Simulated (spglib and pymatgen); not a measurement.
An unreduced description of a crystal follows.

```cif
data_Dy6Ru8Si24
_chemical_formula_sum 'Dy6 Ru8 Si24'
_space_group_name_H-M_alt 'P 1'
_space_group_IT_number 1
_cell_length_a 20.22597
_cell_length_b 10.11287
_cell_length_c 12.98008
_cell_angle_alpha 38.821
_cell_angle_beta 113.629
_cell_angle_gamma 146.946
loop_
_space_group_symop_operation_xyz
  'x, y, z'
loop_
_atom_site_label
_atom_site_type_symbol
_atom_site_fract_x
_atom_site_fract_y
_atom_site_fract_z
_atom_site_occupancy
Dy1 Dy 0.08637 0.98250 0.29288 1
Dy2 Dy 0.58637 0.98250 0.29288 1
Dy3 Dy 0.58267 0.72140 0.04658 1
Dy4 Dy 0.59007 0.24360 0.53918 1
Dy5 Dy 0.09007 0.74360 0.03918 1
Dy6 Dy 0.08267 0.22140 0.54658 1
Ru1 Ru 0.75567 0.15180 0.12358 1
Ru2 Ru 0.95897 0.22760 0.79298 1
Ru3 Ru 0.91707 0.81320 0.46218 1
Ru4 Ru 0.45897 0.97300 0.04758 1
Ru5 Ru 0.25567 0.15180 0.12358 1
Ru6 Ru 0.21377 0.73740 0.79278 1
Ru7 Ru 0.71377 0.99200 0.53818 1
Ru8 Ru 0.41707 0.81320 0.46218 1
Si1 Si 0.41957 0.14880 0.79298 1
Si2 Si 0.96307 0.57560 0.68758 1
Si3 Si 0.75317 0.81620 0.79278 1
Si4 Si 0.19747 0.81000 0.45318 1
Si5 Si 0.19857 0.04630 0.68768 1
Si6 Si 0.70967 0.84660 0.44098 1
Si7 Si 0.20967 0.38940 0.89818 1
Si8 Si 0.69857 0.06030 0.67368 1
Si9 Si 0.79107 0.68720 0.58818 1
Si10 Si 0.97527 0.15500 0.13258 1
Si11 Si 0.25317 0.14960 0.45938 1
Si12 Si 0.97417 0.91870 0.89808 1
Si13 Si 0.43277 0.28050 0.45348 1
Si14 Si 0.73997 0.68450 0.13228 1
Si15 Si 0.38167 0.27780 0.99758 1
Si16 Si 0.69747 0.35280 0.91038 1
Si17 Si 0.47527 0.61220 0.67538 1
Si18 Si 0.23997 0.67050 0.14628 1
Si19 Si 0.46307 0.11840 0.14478 1
Si20 Si 0.47417 0.90470 0.91208 1
Si21 Si 0.88167 0.27780 0.99758 1
Si22 Si 0.91957 0.81540 0.12638 1
Si23 Si 0.29107 0.68720 0.58818 1
Si24 Si 0.93277 0.29450 0.43948 1
```

### Question
Find the space group, the conventional cell and the occupied Wyckoff positions.

### Answer
Orthorhombic, point group mmm, Pearson symbol oS76; the primitive cell holds 38 atoms. Sites, in one of the equivalent choices of origin:

Space group Cmce (No. 64); a = 18.517 Å, b = c = 8.137 Å, α = β = γ = 90.00°

```tsv
atom	site	symmetry	x	y	z
Dy	4a	2/m..	0.0000	0.0000	0.0000
Dy	8e	.2.	0.2500	0.2537	0.2500
Si	8d	2..	0.2953	0.0000	0.0000
Si	8f	m..	0.0000	0.3332	0.1667
Si	16g	1	0.1172	0.0061	0.2714
Si	16g	1	0.3829	0.2293	0.0070
Ru	8d	2..	0.1693	0.0000	0.0000
Ru	8f	m..	0.0000	0.1274	0.3727
```

Coordinates from mp-1202318 of the Materials Project (computed, not measured). (spglib and pymatgen; tolerance 0.01 Å.)
